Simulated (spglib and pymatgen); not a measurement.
Total pair distribution g(r) of the ideal crystal, all pairs weighted alike, broadened by a Gaussian of σ = 0.08 Å:

(r (Å), g(r)): (2.2, 0.00); (2.3, 0.03); (2.4, 0.42); (2.5, 1.96); (2.6, 3.02); (2.7, 1.78); (2.8, 0.87); (2.9, 1.79); (3.0, 3.70); (3.1, 3.97); (3.2, 2.52); (3.3, 0.82); (3.4, 0.13); (3.5, 0.01); (3.6, 0.00); (3.7, 0.00); (3.8, 0.00); (3.9, 0.00); (4.0, 0.00); (4.1, 0.00); (4.2, 0.05); (4.3, 0.52); (4.4, 1.38); (4.5, 1.33); (4.6, 1.74); (4.7, 2.39); (4.8, 1.89); (4.9, 1.51); (5.0, 1.21); (5.1, 1.30); (5.2, 2.02); (5.3, 1.00); (5.4, 0.36); (5.5, 0.44); (5.6, 0.30); (5.7, 0.72); (5.8, 1.37); (5.9, 1.60); (6.0, 1.25)

Task: To which candidate does the pair distribution belong?
(A) PrCu3Pd2, Imm2 (No. 44), a = 5.0359 Å, b = 5.4835 Å, c = 7.2814 Å, α = β = γ = 90.00°
(B) Pr2(AlCu)5, Pmmm (No. 47), a = 4.0712 Å, b = 5.2887 Å, c = 9.6072 Å, α = β = γ = 90.00°
(C) SmCu4Pd, R3m, hexagonal axes (No. 160), a = b = 4.9385 Å, c = 13.0156 Å, α = β = 90.00°, γ = 120.00°
(D) PrAlCu4, P-6m2 (No. 187), a = b = 5.3428 Å, c = 4.0288 Å, α = β = 90.00°, γ = 120.00°

Result: A, PrCu3Pd2, Imm2 (No. 44), a = 5.0359 Å, b = 5.4835 Å, c = 7.2814 Å, α = β = γ = 90.00°

Other candidates: Pr2(AlCu)5, DFT-relaxed, Materials Project mp-1219946; PrAlCu4, DFT-relaxed, Materials Project mp-1219691; SmCu4Pd, DFT-relaxed, Materials Project mp-1219099.

Structure: Materials Project mp-1219819, relaxed with DFT. (spglib and pymatgen; tolerance 0.01 Å.)
